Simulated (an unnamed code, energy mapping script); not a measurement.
# MnCuSe2: energy mapping under PBE+U (6/4 eV), part 2 of 3

How strongly do the moments of MnCuSe2 couple under PBE+U (6/4 eV)? The plan is to run several orders and fit a Heisenberg model.

PBE with U = 6 eV on Cu d and U = 4 eV on Mn d, ortho-atomic projectors; plane waves, U on orthogonalised atomic orbitals unless named otherwise, collinear spin, no spin–orbit coupling.

So far. Step 4 (Run 1 (parallel; cell A, 8 atoms)): The run ends ferromagnetic.

**5. Run 2 (compensated +−; cell A, 8 atoms)**

This order reverses 4 of the 6 neighbours at 3.89 Å and 4 of the 6 neighbours at 6.74 Å, counted for an average magnetic atom.

Input file input.yaml:

```yaml
crystal:
  lattice:
    - [-3.893021196, 0.0, 0.0]
    - [0.0, 6.742910506, 1.66e-07]
    - [1.946510598, -1.123818233, -7.423184115]
  atoms:
    - { symbol: Mn, position: [0.25, 0.75, 0.5], spin: 4.5 }
    - { symbol: Mn, position: [0.75, 0.25, 0.5], spin: -4.5 }
    - { symbol: Cu, position: [0.0, 0.0, 0.0] }
    - { symbol: Cu, position: [0.5, 0.5, 0.0] }
    - { symbol: Se, position: [0.845665045, 0.948555015, 0.69133009] }
    - { symbol: Se, position: [0.345665045, 0.448555015, 0.69133009] }
    - { symbol: Se, position: [0.654334955, 0.551444985, 0.30866991] }
    - { symbol: Se, position: [0.154334955, 0.051444985, 0.30866991] }
magnetization:
  spin_polarized: true
kpoints:
  mp_grid: { grid: [10, 6, 10] }
hamiltonian:
  xc: pbe
  hubbard:
    sites:
      - { species: Cu, l: d, u_eff: 6.0 }
      - { species: Mn, l: d, u_eff: 4.0 }
      - { site: 0, l: d, u_eff: 4.0, starting_ns: [{ spin: up, occupation_matrix: mn1_major }, { spin: down, occupation_matrix: mn1_minor }] }
      - { site: 1, l: d, u_eff: 4.0, starting_ns: [{ spin: up, occupation_matrix: mn1_minor }, { spin: down, occupation_matrix: mn1_major }] }
      - { site: 2, l: d, u_eff: 6.0, starting_ns: [{ spin: up, occupation_matrix: cu2_major }, { spin: down, occupation_matrix: cu2_minor }] }
      - { site: 3, l: d, u_eff: 6.0, starting_ns: [{ spin: up, occupation_matrix: cu2_major }, { spin: down, occupation_matrix: cu2_minor }] }
    projectors: ortho-atomic
    occupation_matrices:
      mn1_major:
        matrix:
          - [0.997, 0.0, 0.0, 0.0, 0.0]
          - [0.0, 0.965, 0.0, 0.0, -0.021]
          - [0.0, 0.0, 0.965, -0.021, 0.0]
          - [0.0, 0.0, -0.021, 0.982, 0.0]
          - [0.0, -0.021, 0.0, 0.0, 0.982]
      mn1_minor:
        matrix:
          - [0.02, 0.0, 0.0, 0.0, 0.0]
          - [0.0, 0.122, 0.0, 0.0, 0.065]
          - [0.0, 0.0, 0.122, 0.065, 0.0]
          - [0.0, 0.0, 0.065, 0.074, 0.0]
          - [0.0, 0.065, 0.0, 0.0, 0.074]
      cu2_major:
        matrix:
          - [0.967, 0.0, 0.0, 0.0, 0.0]
          - [0.0, 0.994, 0.0, 0.0, 0.0]
          - [0.0, 0.0, 0.994, 0.0, 0.0]
          - [0.0, 0.0, 0.0, 0.999, 0.0]
          - [0.0, 0.0, 0.0, 0.0, 0.999]
      cu2_minor:
        matrix:
          - [0.966, 0.0, 0.0, 0.0, 0.0]
          - [0.0, 0.983, 0.0, 0.0, 0.0]
          - [0.0, 0.0, 0.983, 0.0, 0.0]
          - [0.0, 0.0, 0.0, 0.999, 0.0]
          - [0.0, 0.0, 0.0, 0.0, 0.999]
scf:
  occupations: { method: fermi_dirac, width: 0.05 }
output:
  eigenvalues: true
  write_density: true
  write_potential: true
  elf: true
  volumetric_format: npy
```

Started as:

```console
$ dft run input.yaml --threads 4 --pin off --max-ram 8192MiB --backend cpu --events-out ev --progress --plain --runs-dir out
```

Numbers of over 12 decimals in the logs are rounded to 6 here.

Output:

```text
Warning: crystal.symmetry: narrowed to the stabiliser of the occupation matrices — unitary ops 4 → 4, anti-unitary 4 → 0; lowered by the specified shells (site 2, l: d), (site 3, l: d); largest admitted image defect 4.4e-16, smallest excluded 1.1e-2 — at a splitting's scale: the group the occupation matrices' own texture admits
[...]
Crystal: 8 atoms, lattice volume = 194.861 Å³
Basis set: ecut = 420 eV, 3785 PW (Γ)
Bands: 85, of which v1, the nominal top of the filled ones, is band 66 counted from 1 (65 counted from 0)
Symmetry: 4 space group operations
[...]
k-points: 172 of 600
[...]
Starting moments: Σ|m| = 9 μB on 2 of 8 sites
Starting magnetic order: antiferromagnet; a translation exchanges its spin sublattices: spin-degenerate at every k-point
[...]
SCF iter   1: F=—  HF=-42934.392363 eV  |F-HF|=—  |Δ(HF+E_count)|=         —  Δρ=1.90e-1 (↑1.90e-1 ↓1.90e-1)  dr2=2.86e2  dr2_m=1.94e1  M=0.014 μB ∫|m|=3.200 μB  β_m=0.30  ethr=3.10e-3  ⟨swp⟩=5.5  Hψ=101602  notcnv=0  defer=521
[...]
SCF iter  17: F=-42922.435235 eV  HF=-42922.435235 eV  |F-HF|=4.20e-8  |Δ(HF+E_count)|=   5.31e-8  Δρ=1.94e-6 (↑1.94e-6 ↓1.91e-6)  dr2=3.00e-8  dr2_m=2.32e-10  M=-0.000 μB ∫|m|=9.830 μB  ethr=7.58e-11  ⟨swp⟩=10.3  Hψ=113798  notcnv=0
SCF 1 converged in 17 iterations: F = -42922.435235 eV  dr2 = 3.00e-8
[...]
SCF converged after 17 iterations
Magnetization: -0.0000 μB (66.0000 up, 66.0000 down)
Absolute magnetization: 9.8392 μB (∫|ρ↑−ρ↓|, with the PAW one-centre terms)
[...]
Per-site moments (μB) at R_I (Å): [(4.286574, 1.096743), (-4.286575, 1.096743), (-1.0305543100603976e-7, 0.945167), (-1.0305543105965003e-7, 0.945167), (-0.034058, 0.945167), (0.034057, 0.945167), (-0.034058, 0.945167), (0.034057, 0.945167)]
Free energy (F): -42922.435235 eV
[...]
Internal energy: -42922.408925 eV  (E = F + TS)
E sigma→0 (E₀):  -42922.422080 eV
Entropy (-TS):   -0.026310 eV (-3.289 meV/atom)
Fermi energy:    6.898960 eV
[...]
--- Specified on-site occupations, and those of the state reported ---
  electrons in the specified blocks: 30.3720 specified, 30.3747 found
[...]
--- Band table (eV; the first three rows and the last of 344) ---
  k-point 0 ↑: bands = [... 62 lower, 5.7027, 6.6620, 6.6685, 7.2121, 7.3790, 8.8505, 9.4348, 9.7538, ... 15 higher]
  k-point 1 ↑: bands = [... 62 lower, 5.7342, 6.6901, 6.6910, 7.1939, 7.3900, 9.0336, 9.4447, 9.7626, ... 15 higher]
  k-point 2 ↑: bands = [... 62 lower, 5.7605, 6.7454, 6.7696, 7.1389, 7.4148, 9.4600, 9.5102, 9.8189, ... 15 higher]
  k-point 171 ↓: bands = [... 62 lower, 5.3646, 5.4372, 5.5589, 6.6259, 7.2696, 9.5430, 9.7524, 9.8013, ... 15 higher]
Occupation matrices written to <dir>
```

Elapsed: 3 min, on 4 threads of Arm Neoverse V1, shared host; peak memory 4 GiB; 12 min of CPU time.

Spin moment in the sphere by atom:

```tsv
atom	spin moment in the sphere (μB)
Mn1	4.29
Mn2	-4.29
Cu3	0.00
Cu4	0.00
Se5	-0.03
Se6	0.03
Se7	-0.03
Se8	0.03
```

The run ends antiferromagnetic, 98.92 meV a magnetic atom above the parallel order of its cell (energies taken at zero occupation width, not the printed F).

Spin density in the ab plane at fractional z = 0.000, with atoms of Cu within 0.2 Å of it.

Ten even steps from '0' (-2.41 × 1e-3 e/Å³) to '9' (2.41 × 1e-3 e/Å³), each cell a mean:
```
97544444444458
76444444444456
44333444443344
33333344433333
33333333333333
33333333333333
33333333333333
43333333333333
44433344333344
44444456544444
44444589754444
44445566554444
55555410245555
55555432355555
55566555566655
55666666666665
66666666666666
66666666666666
66666666666666
66666665666666
56666555556665
34555555555554
02455555555541
34455555555443
```
Columns run along a (3.9 Å), rows up along b (6.7 Å). Atoms in or near the plane, at fractional coordinates: Cu at (0.00, 0.00), Cu at (0.50, 0.50).

ELF in the ab plane at fractional z = 0.000, with atoms of Cu within 0.2 Å of it. It is the smooth field of the valence electrons, not physical close to the nuclei.

Ten even steps from '0' (0.02) to '9' (0.88), each cell a mean:
```
85211100011236
43211000011123
22111000001112
11110000000111
11100000000011
00000000000000
00000011100000
00001111111000
00011111111100
00111223221100
00112357421110
00112489732110
00112368521110
00111234321100
00011122211100
00001111111000
00000111110000
00000000000000
11000000000001
11110000000111
11111000001111
32211000011122
74211100011235
97321100011248
```
Columns run along a (3.9 Å), rows up along b (6.7 Å). Atoms in or near the plane, at fractional coordinates: Cu at (0.00, 0.00), Cu at (0.50, 0.50).

**6. Order 3: parallel, cell B of 12 atoms**

The parallel order again, as the reference for this cell.

Input file input.yaml:

```yaml
crystal:
  lattice:
    - [-5.839531794, -3.371455253, -8.3e-08]
    - [-5.839531794, 3.371455253, 8.3e-08]
    - [-1.946510598, -1.123818233, -7.423184115]
  atoms:
    - { symbol: Mn, position: [0.166666667, 0.666666667, 0.5], spin: 4.5 }
    - { symbol: Mn, position: [0.833333333, 0.333333333, 0.5], spin: 4.5 }
    - { symbol: Mn, position: [0.5, 0.0, 0.5], spin: 4.5 }
    - { symbol: Cu, position: [0.666666667, 0.666666667, 0.0] }
    - { symbol: Cu, position: [0.333333333, 0.333333333, 0.0] }
    - { symbol: Cu, position: [0.0, 0.0, 0.0] }
    - { symbol: Se, position: [0.769556637, 0.666666667, 0.69133009] }
    - { symbol: Se, position: [0.436223303, 0.333333333, 0.69133009] }
    - { symbol: Se, position: [0.10288997, 0.0, 0.69133009] }
    - { symbol: Se, position: [0.563776697, 0.666666667, 0.30866991] }
    - { symbol: Se, position: [0.230443363, 0.333333333, 0.30866991] }
    - { symbol: Se, position: [0.89711003, 0.0, 0.30866991] }
magnetization:
  spin_polarized: true
kpoints:
  mp_grid: { grid: [7, 7, 5] }
hamiltonian:
  xc: pbe
  hubbard:
    sites:
      - { species: Cu, l: d, u_eff: 6.0 }
      - { species: Mn, l: d, u_eff: 4.0 }
      - { site: 0, l: d, u_eff: 4.0, starting_ns: [{ spin: up, occupation_matrix: mn1_major }, { spin: down, occupation_matrix: mn1_minor }] }
      - { site: 1, l: d, u_eff: 4.0, starting_ns: [{ spin: up, occupation_matrix: mn1_major }, { spin: down, occupation_matrix: mn1_minor }] }
      - { site: 2, l: d, u_eff: 4.0, starting_ns: [{ spin: up, occupation_matrix: mn1_major }, { spin: down, occupation_matrix: mn1_minor }] }
      - { site: 3, l: d, u_eff: 6.0, starting_ns: [{ spin: up, occupation_matrix: cu2_major }, { spin: down, occupation_matrix: cu2_minor }] }
      - { site: 4, l: d, u_eff: 6.0, starting_ns: [{ spin: up, occupation_matrix: cu2_major }, { spin: down, occupation_matrix: cu2_minor }] }
      - { site: 5, l: d, u_eff: 6.0, starting_ns: [{ spin: up, occupation_matrix: cu2_major }, { spin: down, occupation_matrix: cu2_minor }] }
    projectors: ortho-atomic
    occupation_matrices:
      mn1_major:
        matrix:
          - [0.997, 0.0, 0.0, 0.0, 0.0]
          - [0.0, 0.965, 0.0, 0.0, -0.021]
          - [0.0, 0.0, 0.965, -0.021, 0.0]
          - [0.0, 0.0, -0.021, 0.982, 0.0]
          - [0.0, -0.021, 0.0, 0.0, 0.982]
      mn1_minor:
        matrix:
          - [0.02, 0.0, 0.0, 0.0, 0.0]
          - [0.0, 0.122, 0.0, 0.0, 0.065]
          - [0.0, 0.0, 0.122, 0.065, 0.0]
          - [0.0, 0.0, 0.065, 0.074, 0.0]
          - [0.0, 0.065, 0.0, 0.0, 0.074]
      cu2_major:
        matrix:
          - [0.967, 0.0, 0.0, 0.0, 0.0]
          - [0.0, 0.994, 0.0, 0.0, 0.0]
          - [0.0, 0.0, 0.994, 0.0, 0.0]
          - [0.0, 0.0, 0.0, 0.999, 0.0]
          - [0.0, 0.0, 0.0, 0.0, 0.999]
      cu2_minor:
        matrix:
          - [0.966, 0.0, 0.0, 0.0, 0.0]
          - [0.0, 0.983, 0.0, 0.0, 0.0]
          - [0.0, 0.0, 0.983, 0.0, 0.0]
          - [0.0, 0.0, 0.0, 0.999, 0.0]
          - [0.0, 0.0, 0.0, 0.0, 0.999]
scf:
  occupations: { method: fermi_dirac, width: 0.05 }
output:
  eigenvalues: true
```

Output:

```text
[...]
Crystal: 12 atoms, lattice volume = 292.291 Å³
Basis set: ecut = 420 eV, 5719 PW (Γ)
Bands: 127, of which v1, the nominal top of the filled ones, is band 99 counted from 1 (98 counted from 0)
Symmetry: 12 space group operations
[...]
k-points: 72 of 245
[...]
Starting moments: Σ|m| = 13.5 μB on 3 of 12 sites
[...]
k-point 0 ↑: bands = [... 95 lower, 4.8325, 4.8325, 4.9877, 4.9877, 5.6412, 6.3940, 6.3940, 6.6607, ... 24 higher]
  k-point 1 ↑: bands = [... 95 lower, 4.7255, 4.7255, 5.0467, 5.0467, 5.1028, 6.4211, 6.4211, 6.6329, ... 24 higher]
  k-point 2 ↑: bands = [... 95 lower, 4.3782, 4.7879, 4.7879, 5.0158, 5.0158, 6.4036, 6.4036, 6.6508, ... 24 higher]
  k-point 71 ↓: bands = [... 95 lower, 9.5680, 9.6505, 9.8580, 9.8580, 10.1839, 10.1839, 10.3147, 10.3181, ... 24 higher]
Occupation matrices written to <dir>
[key lines of the parts left out:]
SCF converged after 16 iterations
Magnetization: 12.0224 μB (105.0112 up, 92.9888 down)
Free energy (F): -64383.941964 eV
Fermi energy:    6.862442 eV
```

The job ended after 2.4 min (4 threads; peak memory 4.1 GiB).

The run ends ferromagnetic. For each magnetic atom its energy differs from the parallel run of the first cell by 1.69 meV, an error that one common reference would have brought in.

**7. Uncompensated ++− start in cell B (12 atoms)**

This order reverses 4 of the 6 neighbours at 3.89 Å and 0 of the 6 neighbours at 6.74 Å, counted for an average magnetic atom.

input.yaml, as its differences from that of step 6:

```diff
@@ -8,3 +8,3 @@
     - { symbol: Mn, position: [0.833333333, 0.333333333, 0.5], spin: 4.5 }
-    - { symbol: Mn, position: [0.5, 0.0, 0.5], spin: 4.5 }
+    - { symbol: Mn, position: [0.5, 0.0, 0.5], spin: -4.5 }
     - { symbol: Cu, position: [0.666666667, 0.666666667, 0.0] }
@@ -30,3 +30,3 @@
       - { site: 1, l: d, u_eff: 4.0, starting_ns: [{ spin: up, occupation_matrix: mn1_major }, { spin: down, occupation_matrix: mn1_minor }] }
-      - { site: 2, l: d, u_eff: 4.0, starting_ns: [{ spin: up, occupation_matrix: mn1_major }, { spin: down, occupation_matrix: mn1_minor }] }
+      - { site: 2, l: d, u_eff: 4.0, starting_ns: [{ spin: up, occupation_matrix: mn1_minor }, { spin: down, occupation_matrix: mn1_major }] }
       - { site: 3, l: d, u_eff: 6.0, starting_ns: [{ spin: up, occupation_matrix: cu2_major }, { spin: down, occupation_matrix: cu2_minor }] }
```

Output:

```text
[...]
Crystal: 12 atoms, lattice volume = 292.291 Å³
Basis set: ecut = 420 eV, 5719 PW (Γ)
Bands: 127, of which v1, the nominal top of the filled ones, is band 99 counted from 1 (98 counted from 0)
Symmetry: 4 space group operations
[...]
k-points: 72 of 245
[...]
Starting moments: Σ|m| = 13.5 μB on 3 of 12 sites
[...]
k-point 0 ↑: bands = [... 95 lower, 5.5130, 5.6084, 6.3600, 6.6243, 6.7173, 6.7224, 7.3153, 7.4016, ... 24 higher]
  k-point 1 ↑: bands = [... 95 lower, 5.4447, 5.5169, 6.4604, 6.5133, 6.7996, 6.8009, 7.3096, 7.3273, ... 24 higher]
  k-point 2 ↑: bands = [... 95 lower, 5.4364, 5.4917, 6.4042, 6.5778, 6.9764, 6.9896, 7.1621, 7.2186, ... 24 higher]
  k-point 71 ↓: bands = [... 95 lower, 5.8900, 6.8370, 6.9262, 9.4223, 9.4851, 9.6123, 9.8541, 10.0049, ... 24 higher]
Occupation matrices written to <dir>
[key lines of the parts left out:]
SCF converged after 18 iterations
Magnetization: 3.8226 μB (100.9113 up, 97.0887 down)
Free energy (F): -64383.512197 eV
Fermi energy:    6.889583 eV
```

It took 2.6 min on 4 threads; peak memory 4.1 GiB.

The run ends ferrimagnetic, 148.57 meV a magnetic atom above the parallel order of its cell (energies taken at zero occupation width, not the printed F).

**8. Order 5: parallel, cell C of 12 atoms**

A new cell needs its own zero of energy.

This run holds the same structure in another cell (a 6.743 → 3.893 Å, b 6.743 → 7.756 Å, c 7.756 → 10.300 Å, α 81.7 → 79.1°, β 73.2 → 79.1°, γ 60.0 → 75.5°).

Input file input.yaml:

```yaml
crystal:
  lattice:
    - [-3.893021196, 0.0, 0.0]
    - [-1.946510598, 1.123818233, 7.423184115]
    - [-1.946510598, 10.114365759, 2.49e-07]
  atoms:
    - { symbol: Mn, position: [0.333333333, 0.5, 0.833333333], spin: 4.5 }
    - { symbol: Mn, position: [0.666666667, 0.5, 0.166666667], spin: 4.5 }
    - { symbol: Mn, position: [0.0, 0.5, 0.5], spin: 4.5 }
    - { symbol: Cu, position: [0.0, 0.0, 0.0] }
    - { symbol: Cu, position: [0.333333333, 0.0, 0.333333333] }
    - { symbol: Cu, position: [0.666666667, 0.0, 0.666666667] }
    - { symbol: Se, position: [0.862813373, 0.30866991, 0.965703343] }
    - { symbol: Se, position: [0.196146707, 0.30866991, 0.299036677] }
    - { symbol: Se, position: [0.52948004, 0.30866991, 0.63237001] }
    - { symbol: Se, position: [0.803853293, 0.69133009, 0.700963323] }
    - { symbol: Se, position: [0.137186627, 0.69133009, 0.034296657] }
    - { symbol: Se, position: [0.47051996, 0.69133009, 0.36762999] }
magnetization:
  spin_polarized: true
kpoints:
  mp_grid: { grid: [10, 10, 10] }
hamiltonian:
  xc: pbe
  hubbard:
    sites:
      - { species: Cu, l: d, u_eff: 6.0 }
      - { species: Mn, l: d, u_eff: 4.0 }
      - { site: 0, l: d, u_eff: 4.0, starting_ns: [{ spin: up, occupation_matrix: mn1_major }, { spin: down, occupation_matrix: mn1_minor }] }
      - { site: 1, l: d, u_eff: 4.0, starting_ns: [{ spin: up, occupation_matrix: mn1_major }, { spin: down, occupation_matrix: mn1_minor }] }
      - { site: 2, l: d, u_eff: 4.0, starting_ns: [{ spin: up, occupation_matrix: mn1_major }, { spin: down, occupation_matrix: mn1_minor }] }
      - { site: 3, l: d, u_eff: 6.0, starting_ns: [{ spin: up, occupation_matrix: cu2_major }, { spin: down, occupation_matrix: cu2_minor }] }
      - { site: 4, l: d, u_eff: 6.0, starting_ns: [{ spin: up, occupation_matrix: cu2_major }, { spin: down, occupation_matrix: cu2_minor }] }
      - { site: 5, l: d, u_eff: 6.0, starting_ns: [{ spin: up, occupation_matrix: cu2_major }, { spin: down, occupation_matrix: cu2_minor }] }
    projectors: ortho-atomic
    occupation_matrices:
      mn1_major:
        matrix:
          - [0.997, 0.0, 0.0, 0.0, 0.0]
          - [0.0, 0.965, 0.0, 0.0, -0.021]
          - [0.0, 0.0, 0.965, -0.021, 0.0]
          - [0.0, 0.0, -0.021, 0.982, 0.0]
          - [0.0, -0.021, 0.0, 0.0, 0.982]
      mn1_minor:
        matrix:
          - [0.02, 0.0, 0.0, 0.0, 0.0]
          - [0.0, 0.122, 0.0, 0.0, 0.065]
          - [0.0, 0.0, 0.122, 0.065, 0.0]
          - [0.0, 0.0, 0.065, 0.074, 0.0]
          - [0.0, 0.065, 0.0, 0.0, 0.074]
      cu2_major:
        matrix:
          - [0.967, 0.0, 0.0, 0.0, 0.0]
          - [0.0, 0.994, 0.0, 0.0, 0.0]
          - [0.0, 0.0, 0.994, 0.0, 0.0]
          - [0.0, 0.0, 0.0, 0.999, 0.0]
          - [0.0, 0.0, 0.0, 0.0, 0.999]
      cu2_minor:
        matrix:
          - [0.966, 0.0, 0.0, 0.0, 0.0]
          - [0.0, 0.983, 0.0, 0.0, 0.0]
          - [0.0, 0.0, 0.983, 0.0, 0.0]
          - [0.0, 0.0, 0.0, 0.999, 0.0]
          - [0.0, 0.0, 0.0, 0.0, 0.999]
scf:
  occupations: { method: fermi_dirac, width: 0.05 }
output:
  eigenvalues: true
```

Output:

```text
Engine: dft, aarch64-unknown-linux-gnu
Pseudopotentials: kind: paw
Pseudopotential: Mn, paw, valence charge 15, recommended cutoff 420 eV (normal), Mn.paw
Pseudopotential: Cu, paw, valence charge 19, recommended cutoff 420 eV (normal), Cu.paw
Pseudopotential: Se, paw, valence charge 16, recommended cutoff 420 eV (normal), Se.paw
Functional definition: PBE
  parameter kappa = 0.804
  parameter beta = 0.066725
  exchange = pbe_x(kappa = kappa, mu = beta*pi^2/3)
  correlation = pbe_c(beta = beta)
[...]
with nothing else changed it takes a maximum of at least 9.39 GiB, with nothing to spare, and 10.32 GiB leaves up to a tenth: --max-ram 10.32GiB where that set the maximum, else more of the term that did, and with no share typed, where 10.32 GiB is over 0.88 of the host's memory or its container's limit, a share of 0.88 or more that holds the maximum too (--max-ram-frac F), where one does; The budget is ten elevenths [...]
```

The job ended after 17 s (4 threads; peak memory 3.2 GiB).

The run ended with an error.

The program's message: “Error: memory limit exceeded: the `cold-start seed` phase needs 9.38 GiB against the run's memory maximum of 8.00 GiB; largest carriers: wavefunctions 6.10 GiB, hubbard atomic tables 2.74 GiB, unmodel …”

(Continued in part 3 of 3.)

[Logs and program files are shortened in this print: banners, set-up blocks, solver, clock and traceback lines can be left out without a mark of their own.]

[Logs are printed without paths, hosts, clocks, repeated set-up lines and the standing remarks that a program may print on its own settings, such as how far it seeks lower states.]

[Hosts, paths, dates, database ids (printed as entryN), source tags and the programs' standing remarks are cut or masked in the printed files.]

[Where a cell is said to come from a database of computed structures, the database is the Materials Project.]
